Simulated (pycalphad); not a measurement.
CALPHAD calculation (pycalphad, COST 507 light-alloy database (1999)), 1 atm. The data set is of 1999 and partly superseded.

Molar enthalpy of Mg-22.08Zn (at.%) in equilibrium (SER reference):

```
T (K)  H (kJ/mol)        phases
-----  ----------  ------------
1050        26.78        liquid
1000        24.98        liquid
950         23.15        liquid
900         21.29        liquid
850         19.44        liquid
800         17.61        liquid
750         15.77        liquid
725         14.85        liquid
700         13.68  liquid + hcp
650         10.93  liquid + hcp
600          4.43  MG7ZN3 + hcp
575          3.54    hcp + MGZN
550          2.81    hcp + MGZN
500          1.38    hcp + MGZN
450         -0.01    hcp + MGZN
400         -1.37    hcp + MGZN
350         -2.69    hcp + MGZN
```

Cooling from 725 K to 600 K, across the freezing range, releases 10.4 kJ/mol, or 312 J/g. The slope is 37 J/(mol K) in the liquid and 36 J/(mol K) just below the solidus, where it includes any heat of precipitation. Liquidus 710 K, solidus 614 K. Changes were sought between steps of 25 K, so a narrower field can be missed.

Database names, with the compositions (at.%) that they take in these runs: MG7ZN3: Mg 72 Zn 28; MGZN: Zn 52 Mg 48.
